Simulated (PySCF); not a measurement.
Gas-phase reaction: GeH2Cl2 + Ge3H8 ⇌ 2 GeHCl + 2 GeH4

Energies from PySCF, thermal terms from the rigid-rotor harmonic-oscillator model, ideal gas at 1 bar. † marks an energy on the PBE0/def2-TZVP geometry and frequencies; other levels use their own. CCSD(T) freezes the core. All species are closed-shell singlets. Ge: all electrons, no relativistic terms. GeHCl: computed as isolated molecules; such fragments, hydroxides, amides, oligomers or adducts are transient or little studied in the gas. CCSD(T) isn't extrapolated to the basis-set limit. The harmonic model lacks anharmonicity and excited electronic states, which grow with temperature; levels with a mode under 35 cm⁻¹ are left out. Internal rotation in Ge3H8 is treated as a harmonic vibration of one conformer, which makes the entropy rough.

| level | ΔE electronic, kJ | ΔH°(298 K), kJ | ΔS°(298 K), J/K | ΔG°(800 K), kJ |
|---|---|---|---|---|
| CCSD(T)/def2-SVP† | 283 | 267 | 276 | 53 |
| HF/def2-TZVP† | 247 | 231 | 276 | 18 |
| PBE/def2-TZVP† | 269 | 253 | 276 | 39 |
| PBE0/def2-TZVP | 298 | 282 | 276 | 69 |
| ωB97X-V/def2-TZVP† | 305 | 289 | 276 | 76 |
ΔH° is lowest at HF/def2-TZVP† and highest at ωB97X-V/def2-TZVP†. No reference value is set beside these.
